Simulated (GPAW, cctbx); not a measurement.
# What do these deviations say about the bonding?

(ScN)2(HfN)2, P4/nmm (no. 129, origin choice 1), a = 3.2021 Å, b = 3.2021 Å, c = 9.0429 Å, α = 90.00°, β = 90.00°, γ = 90.00°.

```csv
atom,mult.,x,y,z
Hf1,2,1/2,0,0.3694
Sc1,2,1/2,0,0.8796
N1,2,0,1/2,0.8738
N2,2,0,1/2,0.3741
```

The cell is a (ScN)2(HfN)2 superlattice along [001] of the rock-salt type, started at the mean lattice constant and relaxed freely, with no substrate.

Absolute values of the static structure factors of the conventional cell from DFT (PBE, GPAW) against free spherical atoms, in electrons:

| hkl | d (Å) | free atoms | crystal |
| --- | --- | --- | --- |
| 001 | 9.043 | 67.03 | 66.89 |
| 002 | 4.521 | 7.67 | 7.70 |
| 101 | 3.018 | 70.31 | 70.28 |
| 003 | 3.014 | 77.49 | 77.39 |
| 102 | 2.613 | 134.42 | 133.00 |
| 110 | 2.264 | 164.60 | 165.51 |
| 004 | 2.261 | 163.13 | 164.05 |
| 111 | 2.196 | 59.45 | 59.42 |
| 103 | 2.195 | 52.03 | 52.05 |
| 112 | 2.025 | 6.71 | 6.72 |

**Question.** Which way does charge move, and which reflections show it best?

Project each element's phase sum on the total phase. |F| rises if density moves to atoms that scatter in phase and falls if it moves to atoms that scatter against it; the rule is for low angles, since changes of shape take over beyond. Where all elements are in phase the terms compete, and the compactness of the donor's and the acceptor's density matters too.

| hkl | Hf in phase | Sc in phase | N in phase | change (e) | (%) |
| --- | --- | --- | --- | --- | --- |
| 001 | +1.4 | -1.5 | 0.0 | -0.13 | -0.2 |
| 002 | +0.1 | -0.1 | +0.1 | +0.02 | +0.3 |
| 101 | +1.5 | -1.4 | 0.0 | -0.03 | 0.0 |
| 003 | +1.6 | -1.3 | 0.0 | -0.10 | -0.1 |
| 102 | +2.0 | +2.0 | -4.0 | -1.42 | -1.1 |
| 110 | +2.0 | +2.0 | +4.0 | +0.91 | +0.6 |
| 004 | +2.0 | +2.0 | +4.0 | +0.91 | +0.6 |
| 111 | +1.4 | -1.5 | 0.0 | -0.03 | 0.0 |

Low-angle reflections that set elements apart and change by more than 0.05 e: 001, 003 and 102 (002, 101 and 111 hardly move and tell little). The signs fit a gain of density on N and a loss on Hf and Sc. The best witness is 102, -1.1 %, where N enters with -4.0. The real-space density agrees: Voronoi charges Hf +0.49, Sc +0.38, N -0.44 e. The shortest bond, Hf–N, has Δρ = +0.03 e/Å³ at its midpoint, low for a shared bond; with the charge transfer this is a polar contact.

What the underlying runs cost (HfScN2), on shared hosts:

| program | run | level | atoms | k-mesh | cutoff | hardware | wall time |
| --- | --- | --- | --- | --- | --- | --- | --- |
| GPAW | relaxation | PBE | 8 | 7×7×3 | 900 eV | 4 MPI ranks of Arm Neoverse V1 | 7.3 min |
| GPAW | SCF and density | PBE | 8 | 8×8×3 | 550 eV | 4 MPI ranks of Arm Neoverse V1 | 58 s |
| cctbx | structure factors | – | – | – | – | 1 thread of Arm Neoverse V1 | 0.3 s |

Each time is that of one step. Some steps read the files of earlier runs, which need not all be listed here.

[Outputs are excerpts: Python notices, other lines and further rows are left out; steps that failed or that the build refused (PBEsol, TPSS) are not shown.]

[Logs are printed without paths, hosts, clocks, repeated set-up lines and the standing remarks that a program may print on its own settings, such as how far it seeks lower states.]
